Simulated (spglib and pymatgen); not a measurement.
# LaMnSi2 in Cmcm

```cif
data_La4Mn4Si8
_chemical_formula_sum 'La4 Mn4 Si8'
_space_group_name_H-M_alt 'Cmcm'
_space_group_IT_number 63
_space_group_name_Hall '-C 2c 2'
_cell_length_a 4.27941
_cell_length_b 17.68281
_cell_length_c 4.16052
_cell_angle_alpha 90.000
_cell_angle_beta 90.000
_cell_angle_gamma 90.000
loop_
_atom_site_label
_atom_site_type_symbol
_atom_site_symmetry_multiplicity
_atom_site_Wyckoff_symbol
_atom_site_fract_x
_atom_site_fract_y
_atom_site_fract_z
_atom_site_occupancy
La1 La 4 c 0.00000 0.09995 0.25000 1
Mn1 Mn 4 c 0.00000 0.24934 0.75000 1
Si1 Si 4 c 0.00000 0.32648 0.25000 1
Si2 Si 4 c 0.00000 0.46527 0.25000 1
```

Q: How many optical modes are there at Γ, of which symmetry, and which show in IR and Raman spectra?

A: Point group mmm, 8 atoms in the primitive cell, 24 modes. Γ = 4Ag + 4B1g + 4B3g + 4B1u + 4B2u + 4B3u. Acoustic: B1u + B2u + B3u. IR active: 3B1u + 3B2u + 3B3u. Raman active: 4Ag + 4B1g + 4B3g. Silent: none. (Labels as in phonopy's character tables, standard setting.)

Coordinates from mp-3213 of the Materials Project (computed, not measured). Worked out with spglib and pymatgen to 0.01 Å.
